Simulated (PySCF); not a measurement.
Si(Br)(OH)3 (BrH3O3Si), SMILES O[Si](O)(O)Br.

Geometry optimised at PBE-D3(BJ)/def2-SVP. Other conformers were not sampled.

Computed with PySCF with TDDFT-LC-ωPBE/def2-SVPD.

Vertical excitations. The molecule is in vacuum.

| state | energy (eV) | λ (nm) | f | main pairs |
|---|---|---|---|---|
| S1 | 7.67 | 162 | 0.040 | HOMO→LUMO 57 %, HOMO→LUMO+6 14 %, HOMO→LUMO+1 13 %, HOMO→LUMO+7 12 % |
| S2 | 7.67 | 162 | 0.040 | HOMO−1→LUMO 56 %, HOMO−1→LUMO+6 14 %, HOMO−1→LUMO+1 13 %, HOMO−1→LUMO+7 12 % |
| S3 | 8.60 | 144 | 0.025 | HOMO→LUMO+6 34 %, HOMO→LUMO 23 %, HOMO→LUMO+1 18 %, HOMO−3→LUMO 7 % |
| S4 | 8.60 | 144 | 0.025 | HOMO−1→LUMO+6 34 %, HOMO−1→LUMO 23 %, HOMO−1→LUMO+1 19 %, HOMO−4→LUMO 6 % |
| S5 | 8.77 | 141 | 0.194 | HOMO−2→LUMO 55 % |
| S6 | 9.06 | 137 | 0.065 | HOMO−3→LUMO 23 %, HOMO→LUMO+6 14 %, HOMO−4→LUMO 7 %, HOMO→LUMO+2 7 % |
| S7 | 9.06 | 137 | 0.065 | HOMO−4→LUMO 23 %, HOMO−1→LUMO+6 14 %, HOMO−3→LUMO 7 %, HOMO→LUMO+3 7 % |
| S8 | 9.25 | 134 | 0.093 | HOMO−2→LUMO 15 %, HOMO−2→LUMO+6 10 %, HOMO→LUMO+2 9 %, HOMO−5→LUMO 9 % |
| S9 | 9.35 | 133 | 0.001 | HOMO→LUMO+5 9 %, HOMO→LUMO+3 9 %, HOMO−1→LUMO+4 9 %, HOMO→LUMO+11 9 % |
| S10 | 9.41 | 132 | 0.010 | HOMO−1→LUMO+2 13 %, HOMO→LUMO+3 12 %, HOMO−1→LUMO+5 7 %, HOMO−1→LUMO+10 6 % |
| T1 | 7.14 | 174 | 0 | HOMO→LUMO 42 %, HOMO→LUMO+6 24 %, HOMO→LUMO+1 15 %, HOMO→LUMO+7 15 % |
| T2 | 7.14 | 174 | 0 | HOMO−1→LUMO 42 %, HOMO−1→LUMO+6 24 %, HOMO−1→LUMO+1 15 %, HOMO−1→LUMO+7 15 % |
| T3 | 7.93 | 156 | 0 | HOMO−2→LUMO 45 %, HOMO−2→LUMO+6 16 %, HOMO−2→LUMO+7 11 % |
| T4 | 8.21 | 151 | 0 | HOMO→LUMO 27 %, HOMO→LUMO+6 26 %, HOMO−3→LUMO 11 %, HOMO→LUMO+1 10 % |
Triplets are in the Tamm–Dancoff approximation, which puts them higher than full response would, so one can lie above its singlet here.
